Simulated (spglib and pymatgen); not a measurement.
# Ca(PRh)$_{2}$: a form to analyse

This cell was written in a non-standard basis with a shifted origin.

```cif
data_Ca2P4Rh4
_chemical_formula_sum 'Ca2 P4 Rh4'
_space_group_name_H-M_alt 'P 1'
_space_group_IT_number 1
_cell_length_a 7.97975
_cell_length_b 5.60600
_cell_length_c 10.46824
_cell_angle_alpha 131.216
_cell_angle_beta 117.574
_cell_angle_gamma 28.024
loop_
_space_group_symop_operation_xyz
  'x, y, z'
loop_
_atom_site_label
_atom_site_type_symbol
_atom_site_fract_x
_atom_site_fract_y
_atom_site_fract_z
_atom_site_occupancy
Ca1 Ca 0.76100 0.59509 0.15417 1
Ca2 Ca 0.26100 0.09509 0.65417 1
P1 P 0.45324 0.51838 0.84640 1
P2 P 0.56877 0.17179 0.96193 1
P3 P 0.95324 0.01838 0.34640 1
P4 P 0.06877 0.67179 0.46193 1
Rh1 Rh 0.13600 0.47009 0.02917 1
Rh2 Rh 0.63600 0.97009 0.52917 1
Rh3 Rh 0.38600 0.72009 0.27917 1
Rh4 Rh 0.88600 0.22009 0.77917 1
```

### Question
Reduce this cell to its standard setting and name the space group.

### Answer
Tetragonal, point group 4/mmm, Pearson symbol tI10; the primitive cell holds 5 atoms. Sites, in one of the equivalent choices of origin:

Space group I4/mmm (No. 139); a = b = 4.016 Å, c = 9.667 Å, α = β = γ = 90.00°

```csv
atom,site,symmetry,x,y,z
Ca,2a,4/mmm,0.0000,0.0000,0.0000
P,4e,4mm,0.0000,0.0000,0.3845
Rh,4d,-4m2,0.0000,0.5000,0.2500
```

Coordinates from mp-8580 of the Materials Project (computed, not measured). (spglib and pymatgen; tolerance 0.01 Å.)
